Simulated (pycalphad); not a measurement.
CALPHAD calculation (pycalphad, COST 507 light-alloy database (1999)), 1 atm. These are 1990s assessments: newer ones move some temperatures and phases. Phase fractions are per mole of atoms.

**Question.** Give the equilibrium state of Zn-4.7Cr (at.%) at 810 K.

**Answer.** liquid, fraction 0.958, with 0.57 Cr at.%; bcc, fraction 0.042, with >99.99 Cr at.%.

**Question.** Give the equilibrium state of Zn-4.7Cr (at.%) at 730 K.

**Answer.** 
```
T = 730.00 K, P = 101325 Pa, N = 1 mol of atoms
G = -36257 J/mol, H = 12508 J/mol, S = 66.80 J/(mol K)  (SER reference)
chemical potentials (J/mol): Zn -36683, Cr -27623
phase             fraction      x(Zn)      x(Cr)
CRZN17              0.8426     0.9444     0.0556
LIQUID              0.1574     0.9988     0.0012
```

Database names, with the compositions (at.%) that they take in these runs: CRZN17: Zn 94 Cr 6.
